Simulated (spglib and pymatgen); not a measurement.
Simulated powder pattern, Cu Kα, λ = 1.54184 Å (kinematic, ideal powder, no thermal factors, no anomalous dispersion; the 14 strongest lines at most, above 1 %, up to 2θ = 90°):

```csv
2θ (°),I/Imax (%)
25.39,19
26.19,96
26.76,100
31.70,31
35.88,13
40.74,14
41.13,41
46.96,20
50.13,48
52.16,19
53.88,19
56.19,17
57.70,21
58.34,27
```

### Question
To which candidate does the pattern belong?
A. AlP, P6₃mc (No. 186), a = b = 3.8635 Å, c = 6.3414 Å, α = β = 90.00°, γ = 120.00°
B. ZnS, P3m1 (No. 156), a = b = 3.8083 Å, c = 43.6251 Å, α = β = 90.00°, γ = 120.00°
C. ZnP2, P4₁2₁2 (No. 92), a = b = 5.0344 Å, c = 18.3677 Å, α = β = γ = 90.00°
D. ZnP2, P4₃2₁2 (No. 96), a = b = 5.0527 Å, c = 18.4153 Å, α = β = γ = 90.00°

### Answer
D, ZnP2, P4₃2₁2 (No. 96), a = b = 5.0527 Å, c = 18.4153 Å, α = β = γ = 90.00°

Other candidates: ZnP2, DFT-relaxed, Materials Project mp-2782; ZnS, DFT-relaxed, Materials Project mp-556392; AlP, DFT-relaxed, Materials Project mp-8880.

The structure is the DFT-relaxed one (GGA, GGA+U or r2SCAN) of Materials Project entry mp-11025. Worked out with spglib and pymatgen to 0.01 Å.
